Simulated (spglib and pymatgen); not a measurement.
ZrV₂: one structure

An unreduced description of a crystal follows.

```
CELL_PARAMETERS angstrom
     -4.53208     5.76709     0.01481
     11.34245    -0.42983     5.70630
     -6.25194    -0.23221    -6.44657
ATOMIC_POSITIONS crystal
  V  0.48115 0.11736 0.31745
  V  0.98115 0.11736 0.81745
  V  0.73115 0.36736 0.81745
  V  0.23115 0.86736 0.31745
  V  0.73115 0.36736 0.31745
  V  0.23115 0.86736 0.81745
  V  0.98115 0.61736 0.31745
  V  0.48115 0.61736 0.81745
  Zr 0.98115 0.24236 0.31745
  Zr 0.98115 0.99236 0.31745
  Zr 0.48115 0.49236 0.31745
  Zr 0.48115 0.74236 0.31745
```

Problem. What is the symmetry of this crystal? Give space group, standard cell and sites.

Solution. Cubic, point group m-3m, Pearson symbol cF24, cubic Laves (MgCu2 type) structure; the primitive cell holds 6 atoms. Sites, in one of the equivalent choices of origin:

Space group Fd-3m, origin choice 1 (No. 227); a = 7.3348 Å, b = 7.3348 Å, c = 7.3348 Å, α = 90.00°, β = 90.00°, γ = 90.00°

| atom | site | symmetry | x | y | z |
|---|---|---|---|---|---|
| Zr | 8b | -43m | 0.5000 | 0.5000 | 0.5000 |
| V | 16c | .-3m | 0.1250 | 0.1250 | 0.1250 |

The structure is the DFT-relaxed one (GGA, GGA+U or r2SCAN) of Materials Project entry mp-258. Analysis: spglib and pymatgen, 0.01 Å.
